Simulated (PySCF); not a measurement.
BH3Na, SMILES [Na][BH3-], charge -1.

The structure is a stationary point at B3LYP-D3(BJ)/def2-TZVPD.

Computed with HF/def2-TZVPD (PySCF).

Gas-phase values at a fixed geometry.

| Property | Result |
|---|---|
| total energy | -188.24326 hartree |
| point group | C3v |
| highest occupied level | -0.23 eV |
| lowest empty level | 2.94 eV |
| orbital gap | 3.17 eV |
| dipole moment about the centre of nuclear charge | 5.24 D |
| mean static polarisability | 549.3 bohr³ (81.40 Å³) |
| polarisability, principal values | 516.6, 516.6, 614.7 bohr³ |
